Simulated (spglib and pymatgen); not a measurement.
Space group P-1 (No. 2); a = 7.186 Å, b = 7.419 Å, c = 7.479 Å, α = 113.82°, β = 115.55°, γ = 91.66°

```
atom  site  symmetry       x       y       z
----  ----  --------  ------  ------  ------
Li      2i         1  0.2526  0.6757  0.0099
Sm      2i         1  0.1842  0.2880  0.4620
W       2i         1  0.2615  0.2932  0.0308
W       2i         1  0.6485  0.1058  0.2887
O       2i         1  0.1841  0.3639  0.8046
O       2i         1  0.4492  0.5404  0.2526
O       2i         1  0.8660  0.0123  0.2019
O       2i         1  0.7089  0.0071  0.4856
O       2i         1  0.1771  0.6352  0.5579
O       2i         1  0.4810  0.8276  0.0081
O       2i         1  0.0422  0.3059  0.0958
O       2i         1  0.3847  0.1727  0.2633
```

Q: With the formal charges Li +1, Sm +3, W +6, O -2, give the electrostatic site potentials and the Ewald energy per formula unit.

A: Ewald energy -609.08 eV per LiSm(WO4)2 (-58767 kJ/mol). Potentials: Li (2i) -17.26 V, Sm (2i) -32.54 V, W (2i at 0.262, 0.293, 0.031) -57.71 V, W (2i at 0.648, 0.106, 0.289) -56.53 V, O (2i at 0.184, 0.364, 0.805) 23.92 V, O (2i at 0.449, 0.540, 0.253) 24.03 V, O (2i at 0.866, 0.012, 0.202) 28.94 V, O (2i at 0.709, 0.007, 0.486) 23.82 V, O (2i at 0.177, 0.635, 0.558) 23.36 V, O (2i at 0.481, 0.828, 0.008) 32.62 V, O (2i at 0.042, 0.306, 0.096) 23.25 V, O (2i at 0.385, 0.173, 0.263) 29.00 V (zero of potential: the cell average). This is the point-charge term alone, without repulsion, polarisation or covalency.

Coordinates from mp-1211004 of the Materials Project (computed, not measured). (spglib and pymatgen; tolerance 0.01 Å.)
